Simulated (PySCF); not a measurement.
Gas-phase reaction: 2 ZrCl3OH + 4 HOCl → 2 ZrCl4.H2O + 2 HO2 + Cl2

Method: PySCF energies plus ideal-gas RRHO corrections (1 bar). † marks an energy on the PBE0/def2-TZVP geometry and frequencies; other levels use their own. MP2 and CCSD(T) freeze the core. Open shells (unrestricted): HO2 (multiplicity 2); the rest are closed-shell singlets. Zr: scalar-relativistic def2 core potential, no spin-orbit coupling. Adducts (ZrCl4.H2O) have no counterpoise correction, and HF, PBE, BLYP, B3LYP and PBE0 lack dispersion. ZrCl3OH, ZrCl4.H2O: computed as isolated molecules; such fragments, hydroxides, amides, oligomers or adducts are transient or little studied in the gas. MP2 isn't extrapolated to the basis-set limit. CCSD(T) isn't extrapolated to the basis-set limit.

```tsv
level	ΔH°(298 K), kJ
CCSD(T)/def2-SVP†	?
HF/def2-TZVP†	-136
M06-2X/def2-TZVP†	-23
MP2/def2-SVP†	-51
MP2/def2-TZVPP†	29
PBE/def2-SVP	-96
PBE/def2-TZVP†	?
PBE0/def2-SVP†	?
PBE0/def2-TZVP	?
ωB97M-V/def2-TZVP†	-23
ωB97X-V/def2-TZVP†	-33
```

Q: Some entries are withheld; supply them.

A: 
- CCSD(T)/def2-SVP†, ΔH°(298 K), kJ: -97
- PBE/def2-TZVP†, ΔH°(298 K), kJ: -11
- PBE0/def2-SVP†, ΔH°(298 K), kJ: -118
- PBE0/def2-TZVP, ΔH°(298 K), kJ: -33
